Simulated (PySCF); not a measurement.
Gas-phase reaction: 3 ethylsilane + C₃H₈ = 3 (CH₃)₃SiH + 2 H

Method: PySCF energies (xtb for GFN2) plus ideal-gas RRHO corrections (1 bar). † marks an energy on the PBE0/def2-TZVP geometry and frequencies; other levels use their own. MP2 freezes the core. 6-31G* has spherical d functions here. Open shells (unrestricted): H (multiplicity 2); the rest are closed-shell singlets. GFN2 has no spin-polarisation term. B3LYP is the form with VWN-RPA correlation. MP2 isn't extrapolated to the basis-set limit.

```tsv
level	ΔH°(298 K), kJ
B3LYP/6-31G*	264
GFN2-xTB	670
HF/6-31G*	[?]
HF/def2-TZVP†	147
M06-2X/def2-TZVP†	[?]
MP2/def2-SVP†	[?]
PBE/def2-TZVP†	190
PBE0/def2-SVP†	222
PBE0/def2-TZVP	[?]
ωB97X-V/def2-TZVP†	204
```

Q: Some entries are withheld; supply them.

A: 
- HF/6-31G*, ΔH°(298 K), kJ: 166
- M06-2X/def2-TZVP†, ΔH°(298 K), kJ: 189
- MP2/def2-SVP†, ΔH°(298 K), kJ: 217
- PBE0/def2-TZVP, ΔH°(298 K), kJ: 190
